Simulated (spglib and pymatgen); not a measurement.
HoAu$_{2}$ structure problem

Space group I4/mmm (No. 139); a = 3.703 Å, b = 3.703 Å, c = 8.970 Å, α = 90.00°, β = 90.00°, γ = 90.00°

```
atom  site  symmetry       x       y       z
----  ----  --------  ------  ------  ------
Ho      2a     4/mmm  0.0000  0.0000  0.0000
Au      4e       4mm  0.0000  0.0000  0.3354
```

Task: Which lines does a powder of this crystal give with neutron radiation (λ = 1.5401 Å)?

Result: Simulated powder pattern, neutron, λ = 1.5401 Å (kinematic, ideal powder, no thermal factors, coherent scattering alone; the 30 strongest lines at most, above 1 %, up to 2θ = 90°):

```json
[
 {"2θ (°)": "34.20", "I/Imax (%)": "63", "hkl": "(110)"},
 {"2θ (°)": "38.66", "I/Imax (%)": "100", "hkl": "(103)"},
 {"2θ (°)": "49.15", "I/Imax (%)": "33", "hkl": "(200)"},
 {"2θ (°)": "62.00", "I/Imax (%)": "11", "hkl": "(006)"},
 {"2θ (°)": "64.21", "I/Imax (%)": "86", "hkl": "(213)"},
 {"2θ (°)": "72.05", "I/Imax (%)": "18", "hkl": "(220)"},
 {"2θ (°)": "72.75", "I/Imax (%)": "36", "hkl": "(116)"},
 {"2θ (°)": "82.22", "I/Imax (%)": "32", "hkl": "(310)"},
 {"2θ (°)": "82.90", "I/Imax (%)": "31", "hkl": "(206)"},
 {"2θ (°)": "84.89", "I/Imax (%)": "31", "hkl": "(303)"}
]
```

Structure: Materials Project mp-990, relaxed with DFT. Worked out with spglib and pymatgen to 0.01 Å.
